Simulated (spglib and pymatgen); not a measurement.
Space group Fm-3m (No. 225); a = b = c = 8.5752 Å, α = β = γ = 90.00°

| atom | site | symmetry | x | y | z |
|---|---|---|---|---|---|
| Ba | 8c | -43m | 0.2500 | 0.2500 | 0.2500 |
| Pr | 4a | m-3m | 0.0000 | 0.0000 | 0.0000 |
| Ir | 4b | m-3m | 0.5000 | 0.5000 | 0.5000 |
| O | 24e | 4m.m | 0.0000 | 0.0000 | 0.2703 |

Task: Expand the sites to the full conventional cell.

Result: 40 atoms, in fractional coordinates:

```csv
atom,x,y,z
Ba,0.2500,0.2500,0.2500
Ba,0.2500,0.2500,0.7500
Ba,0.2500,0.7500,0.2500
Ba,0.2500,0.7500,0.7500
Ba,0.7500,0.2500,0.2500
Ba,0.7500,0.2500,0.7500
Ba,0.7500,0.7500,0.2500
Ba,0.7500,0.7500,0.7500
Pr,0.0000,0.0000,0.0000
Pr,0.0000,0.5000,0.5000
Pr,0.5000,0.0000,0.5000
Pr,0.5000,0.5000,0.0000
Ir,0.0000,0.0000,0.5000
Ir,0.0000,0.5000,0.0000
Ir,0.5000,0.0000,0.0000
Ir,0.5000,0.5000,0.5000
O,0.0000,0.0000,0.2703
O,0.0000,0.0000,0.7297
O,0.0000,0.2297,0.5000
O,0.0000,0.2703,0.0000
O,0.0000,0.5000,0.2297
O,0.0000,0.5000,0.7703
O,0.0000,0.7297,0.0000
O,0.0000,0.7703,0.5000
O,0.2297,0.0000,0.5000
O,0.2297,0.5000,0.0000
O,0.2703,0.0000,0.0000
O,0.2703,0.5000,0.5000
O,0.5000,0.0000,0.2297
O,0.5000,0.0000,0.7703
O,0.5000,0.2297,0.0000
O,0.5000,0.2703,0.5000
O,0.5000,0.5000,0.2703
O,0.5000,0.5000,0.7297
O,0.5000,0.7297,0.5000
O,0.5000,0.7703,0.0000
O,0.7297,0.0000,0.0000
O,0.7297,0.5000,0.5000
O,0.7703,0.0000,0.5000
O,0.7703,0.5000,0.0000
```

Structure: Materials Project mp-6135, relaxed with DFT. By spglib and pymatgen, symprec 0.01 Å.
